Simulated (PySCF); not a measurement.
Gas-phase reaction: 6 GeH3Cl ⇌ 3 GeH2Cl2 + 4 H + Ge3H8

Computed with PySCF and rigid-rotor harmonic-oscillator thermochemistry at 1 bar. † marks an energy on the PBE0/def2-TZVP geometry and frequencies; other levels use their own. MP2 freezes the core. Open shells (unrestricted): H (multiplicity 2); the rest are closed-shell singlets. Ge: all electrons, no relativistic terms. MP2 isn't extrapolated to the basis-set limit.

```
level              ΔH°(298 K), kJ
-----------------  --------------
BLYP/def2-TZVP†               833
M06-2X/def2-TZVP†      (withheld)
MP2/def2-SVP†          (withheld)
MP2/def2-TZVPP†               760
PBE/def2-SVP           (withheld)
PBE0/def2-QZVP†               789
r2SCAN/def2-TZVP†      (withheld)
LDA/def2-TZVP†                838
```

Q: Fill in the missing entries.

A: 
- M06-2X/def2-TZVP†, ΔH°(298 K), kJ: 811
- MP2/def2-SVP†, ΔH°(298 K), kJ: 739
- PBE/def2-SVP, ΔH°(298 K), kJ: 767
- r2SCAN/def2-TZVP†, ΔH°(298 K), kJ: 796
